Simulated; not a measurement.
Worked example: self-consistent single point of CrO2 (Cmm2, 6 atoms in the cell) in the unnamed code

Method: PBEsol, default PAW files made with PBE (plane waves; the unnamed code).

The input file:

Input for the unnamed code:
```yaml
# CrO2
crystal:
  lattice:
    - [4.44210000, 0.00000000, 0.00000000]
    - [0.00000000, 4.44210000, 0.00000000]
    - [0.00000000, 0.00000000, 2.93460000]
  atoms:
    - { symbol: Cr, position_ang: [0.00000000, 0.00000000, 0.04999971], spin: 2.5 }
    - { symbol: Cr, position_ang: [2.22105000, 2.22105000, 1.46730000], spin: 2.5 }
    - { symbol: O, position_ang: [1.34595630, 1.34595630, 0.00000000] }
    - { symbol: O, position_ang: [3.56700630, 0.87509370, 1.46730000] }
    - { symbol: O, position_ang: [0.87509370, 3.56700630, 1.46730000] }
    - { symbol: O, position_ang: [3.09614370, 3.09614370, 0.00000000] }
basis:
  ecutwfc: 30.9 Ry
kpoints:
  mp_grid: { grid: [5, 5, 7] }
hamiltonian:
  xc: pbesol
  pseudopotentials: { kind: paw }
magnetization:
  spin_polarized: true
scf:
  occupations: { method: fermi_dirac, width: 0.0073 Ry }
output:
  forces: true
  eigenvalues: true
  stress: true
```

Output, abridged:

```
WARN dft: RAYON_NUM_THREADS=1 ignored (pool sized by the plan → 1); use --threads N
Pseudopotentials: kind: paw
Pseudopotential: Cr, paw, valence charge 14
Pseudopotential: O, paw, valence charge 6
Crystal: 6 atoms, lattice volume = 57.906 Å³
Basis set: ecut = 420.4159175005146 eV, 1145 PW (Γ), exchange–correlation on 60×60×40 points (8 copies of the dense FFT grid, shifted against one another)
Bands: 35, of which v1, the nominal top of the filled ones, is band 26 counted from 1 (25 counted from 0)
Symmetry: 4 space group operations
Space group: Cmm2 (ITA 35), of the structure as read, at distance tolerance 3.9e-5 Å
Magnetic group: BNS 35.165 (UNI 263), of the structure as read, at distance tolerance 3.9e-5 Å
k-points: 36 of 175 (time reversal used)
PAW frozen core: Cr, regenerated for the run's functional, and the local potential with it
PAW frozen core: O, regenerated for the run's functional, and the local potential with it
Initial density: superposition of atomic densities (chi_scale 0.1, normalization cell, long waves kept (reshape's long-wave potential 0.00 eV rms))
Starting moments: Σ|m| = 5 μB on 2 of 6 sites
Initial wavefunctions: pseudopotential atomic-orbital guess
Eigensolver: davidson
Functional: x = pbesol(κ = 0.804, μ = 0.12345679012345678), c = pbesol(β = 0.046)
SCF iter   1: F=—  HF=-8944.010461 eV  |F-HF|=—  |Δ(HF+E_count)|=         —  Δρ=4.28e-2 (↑4.28e-2 ↓3.89e-2)  dr2=2.16e0  dr2_m=2.72e-1  M=3.998 μB ∫|m|=4.347 μB  β_m=0.30  ethr=3.10e-3  ⟨swp⟩=5.2  Hψ=8178  notcnv=0
Mixer restart at iter 1: flushing history
all-band conjugate gradients solve this SCF's bands
preconditioner: auto → Kerker (q_TF=auto, 2.680 Å⁻¹)
spin=Collinear: Kerker preconditioning applied to the charge; magnetization (m = ρ↑ − ρ↓) channel mixes plain (no charge-response kernel on spin).
SCF iter   2: F=—  HF=-8943.557236 eV  |F-HF|=—  |Δ(HF+E_count)|=   4.53e-1  Δρ=2.84e-2 (↑2.84e-2 ↓2.68e-2)  dr2=7.23e-1  dr2_m=1.53e-1  M=3.999 μB ∫|m|=4.433 μB  β_m=0.53  ethr=3.10e-3  ⟨swp⟩=2.0  Hψ=3796  notcnv=0  defer=36
   [... lines left out ...]
SCF iter  17: F=—  HF=-8943.294066 eV  |F-HF|=—  |Δ(HF+E_count)|=   1.67e-7  Δρ=1.06e-5 (↑1.06e-5 ↓3.91e-6)  dr2=1.45e-7  dr2_m=9.64e-9  M=4.000 μB ∫|m|=4.619 μB  β_m=0.90  ethr=2.78e-9  ⟨swp⟩=1.9  Hψ=3258  notcnv=0
SCF iter  18: F=—  HF=-8943.294066 eV  |F-HF|=—  |Δ(HF+E_count)|=   1.20e-8  Δρ=9.39e-6 (↑9.39e-6 ↓1.87e-6)  dr2=7.03e-8  dr2_m=9.77e-9  M=4.000 μB ∫|m|=4.619 μB  β_m=0.95  ethr=2.78e-10  ⟨swp⟩=2.1  Hψ=4135  notcnv=0
SCF iter  19: F=—  HF=-8943.294066 eV  |F-HF|=—  |Δ(HF+E_count)|=   5.84e-9  Δρ=6.00e-6 (↑6.00e-6 ↓2.84e-6)  dr2=4.28e-8  dr2_m=2.33e-9  M=4.000 μB ∫|m|=4.619 μB  β_m=0.78  ethr=1.35e-10  ⟨swp⟩=2.3  Hψ=3845  notcnv=0
SCF iter  20: F=-8943.294066 eV  HF=-8943.294066 eV  |F-HF|=6.07e-8  |Δ(HF+E_count)|=   3.12e-9  Δρ=6.76e-6 (↑6.76e-6 ↓2.22e-6)  dr2=6.33e-8  dr2_m=3.33e-9  M=4.000 μB ∫|m|=4.619 μB  ethr=8.23e-11  ⟨swp⟩=3.6  Hψ=6797  notcnv=0
SCF 1 converged in 20 iterations: F = -8943.294066 eV  dr2 = 6.33e-8
SCF converged after 20 iterations
Magnetization: 3.9996 μB (27.9998 up, 24.0002 down)
Absolute magnetization: 4.6188 μB (∫|ρ↑−ρ↓|, with the PAW one-centre terms)
Spin contamination: 0.1110 ħ² per cell (⟨S²⟩ above its minimum at these occupations)
Per-site moments (μB) at R_I (Å): [(1.7137415592245038, 0.7761489858466771), (1.739777568983231, 0.785181232201373), (-0.06632591853483366, 0.7854520692516824), (-0.0657945002730408, 0.7761489858466771), (-0.06579450027304082, 0.7761489858466771), [...]
Free energy (F): -8943.294066 eV
Harris-Foulkes:  -8943.294066 eV  (|F-HF|=6.07e-8)
Internal energy: -8943.234517 eV  (E = F + TS)
E sigma→0 (E₀):  -8943.264292 eV
Entropy (-TS):   -0.059548 eV (-9.925 meV/atom)
Fermi energy:    10.439868 eV
--- Per-component energies (eV) ---
  E_band       = -519.754066
  E_kinetic    = 1371.532714
  E_local      = -4444.831675  (includes V_loc(G=0)·N_el)
  E_nonlocal   = 349.362257
  E_hartree    = 1768.335258
  E_xc         = -564.711204
  E_vxc        = -723.979894  (∫ρ·V_xc dr)
  E_paw        = -2937.535987  (= ΣΔE_a)
  E_vpaw       = -608.515320  (= ΣTr[D̂ρ^β])
  E_aug_tail   = 0.010886  (compensation charges beyond the density's cutoff)
  E_ewald      = -4485.857917
  E_core_change = 0.461151  (= ΣΔE_core)
  E_smearing   = -0.059548  (= −TS)
  E_closure    = 0.000000  (closes the sum)
  Σ components = -8943.294066   (vs F -8943.294066, Δ=0.00e0)
--- Forces (eV/Å), atoms counted from 1 ---
  atom   1  Cr    -0.00000000    -0.00000000    -0.48545064
  atom   2  Cr    -0.00000000    -0.00000000    -0.09124545
  atom   3  O      0.09838532     0.09838532     0.06639979
  atom   4  O      0.09864886    -0.09864886     0.22194392
  atom   5  O     -0.09864886     0.09864886     0.22194392
  atom   6  O     -0.09838532    -0.09838532     0.06639979
  max |Σ_I F_I| component: 8.68e-6 eV/Å
--- Stress (GPa, compression-positive) ---
       -8.401548      -0.219621      -0.000000
       -0.219621      -8.401548       0.000000
       -0.000000       0.000000     -11.542555
  P = ⅓ Tr σ = -9.4486 GPa (-94.486 kbar)
  The stress holds the Pulay correction. Without it, at fixed plane waves, as pw.x and ABINIT print it: P = -10.3954 GPa
--- Band table (eV; the first three rows and the last of 72) ---
  k-point 0 ↑: bands = ["-62.8067", "-62.8001", "-34.3135", "-34.3115", "-34.1972", "-34.1915", "-34.1336", "-34.1182", "-9.2669", "-7.5674", "-7.1262", "-7.1117", "2.7655", "3.4452", "3.9490", "5.0400", "5.0575", "6.5177", "6.5235", "6.9084", [...]
  k-point 1 ↑: bands = ["-62.8042", "-62.7979", "-34.3104", "-34.3084", "-34.1932", "-34.1874", "-34.1623", "-34.1483", "-9.0763", "-7.5084", "-7.1707", "-7.1563", "3.0323", "3.6235", "4.1823", "4.8604", "4.8738", "6.2438", "6.8860", "6.8867", [...]
  k-point 2 ↑: bands = ["-62.7984", "-62.7931", "-34.3036", "-34.3013", "-34.2263", "-34.2159", "-34.1842", "-34.1783", "-8.5789", "-7.4302", "-7.2714", "-7.2575", "3.6922", "4.0196", "4.7720", "4.7811", "4.8592", "5.2003", "6.2221", "7.1615", [...]
  k-point 35 ↓: bands = ["-60.5737", "-60.5547", "-32.3077", "-32.2893", "-31.9776", "-31.9736", "-31.9584", "-31.9480", "-7.7091", "-7.6406", "-7.5235", "-7.5047", "4.0417", "4.2682", "4.3423", "4.4319", "5.6286", "5.8718", "6.5286", "6.6029", [...]
```

The run converged in 20 iterations.

The starting cell has typed, rounded lattice constants, without a prior relaxation at this level. Its lattice was rescaled by up to half a per cent. One atom was moved a little off its site on purpose. The magnetic order is the one reached from the typed start; others were not searched systematically. With a pressure of about -9 GPa the cell is away from its equilibrium volume at this level. The unnamed code's pressure includes its estimate of the finite-basis (Pulay) stress. Without the estimate this run gives -10.40 GPa.
